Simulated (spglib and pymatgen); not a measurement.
Film: Hf2CoCuSn2, P3m1 (No. 156), a = b = 4.3567 Å, c = 6.7656 Å, α = β = 90.00°, γ = 120.00°.

Substrate: Pt, Fm-3m (No. 225), a = b = c = 3.9432 Å, α = β = γ = 90.00°; face (111).

### Question
How well do low-index faces of Hf2CoCuSn2 match Pt (111)? Give a small common cell within about 3 % in length and 1 % in angle.

### Answer
One answer among several that fit: lattice matching after Zur and McGill, cells up to 250 Å², about 3 % in length and 1 % in angle, strain as put on the film; geometry alone, chemistry at the interface ignored.

```tsv
film face	film meshes	substrate meshes	area (Å²)	side 1 (Å)	side 2 (Å)	angle (°)	strain 1 (%)	strain 2 (%)
(001)	3	7	47.1	7.38	7.38	60.0	-2.2	-2.2
(100)	none	–	–	–	–	–	–	–
(110)	none	–	–	–	–	–	–	–
(012)	4	26	175.0	10.05	17.41	90.0	-0.8	-0.1
```

Pt: Coordinates from mp-126 of the Materials Project (computed, not measured).

The structure is the DFT-relaxed one (GGA, GGA+U or r2SCAN) of Materials Project entry mp-1224059. By spglib and pymatgen, symprec 0.01 Å.
